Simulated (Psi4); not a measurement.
C4H11O2Si, doublet, geometry from GFN2-xTB. Base run: HF/STO-3G (Psi4 1.11).

The Psi4 input:
```
memory 2 GB

molecule {
0 2
C    -0.65835587   -0.73432198   -1.77604633
Si   -0.16692379   -0.30798811   -0.03364821
C    -0.07708505   -1.87512626    1.04903813
O     1.23954275    0.53166448   -0.00132016
C     2.49755544    0.13109367   -0.45336822
O    -1.25083646    0.61161405    0.74902571
C    -1.61521584    1.93310563    0.47321147
H    -1.68802669   -0.83536596   -2.07212133
H     0.04332067   -1.08794366   -2.51220971
H     0.26117984   -1.63086485    2.05094404
H     0.61669214   -2.59399222    0.62481155
H    -1.04380904   -2.35707328    1.13132761
H     2.79256428   -0.81936953   -0.00213440
H     3.21647159    0.90112387   -0.17005101
H     2.50245277    0.01830605   -1.54034487
H    -2.15567110    1.99188037   -0.47472399
H    -2.26404350    2.27469779    1.28072755
H    -0.73524029    2.57570009    0.41619484
}

set {
  basis sto-3g
  reference uhf
}

energy('scf')
print_variables()
```

Each row names what was changed in the base input (with any setting that the change needs).

```tsv
change	ΔE vs base (kcal/mol)	<S^2>	SCF cycles	dipole (D)
base	0.000	0.766	9	1.44
charge = -1; multiplicity = 1	142.6	0.000	8	-
charge = 1; multiplicity = 1	165.8	0.000	10	-
charge = 1; multiplicity = 3	134.5	2.029	17	-
charge = 0; multiplicity = 4	204.8	3.773	18	2.84
charge = 0; multiplicity = 6	415.7	8.773	17	2.24
reference = restricted open-shell	2.65	-	8	1.44
charge = 2; multiplicity = 2	418.0	0.758	19	-
```

Open shells are given as the SCF converged; they aren't shown to be the lowest states, and a large step between rows can be another state.

All states are at the same geometry, so the differences are vertical. Another spin state of an ion may lie lower. Anions depend strongly on diffuse functions, and one that lies above the neutral species isn't bound at this level. A row whose <S^2> is well above S(S+1) is a mixture of spin states.
